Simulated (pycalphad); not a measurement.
All values are pycalphad results on the COST 507 light-alloy database (1999) (1 atm), not direct measurements. These are 1990s assessments: newer ones move some temperatures and phases. Phase fractions are per mole of atoms.

**Question.** Give the equilibrium state of Cu-89.55Zn (at.%) at 327 °C.

**Answer.** HCP_A3, fraction 0.769, with 86.8 Zn at.%; HCP_ZN, fraction 0.231, with 98.7 Zn at.%.

**Question.** Give the equilibrium state of Cu-89.55Zn (at.%) at 502 °C.

**Answer.** HCP_A3, fraction 0.515, with 84.1 Zn at.%; LIQUID, fraction 0.485, with 95.3 Zn at.%.

HCP_A3 is hcp; HCP_ZN is hcp (Zn). In Cu-Zn the hcp model also describes the ε phase near CuZn₄.
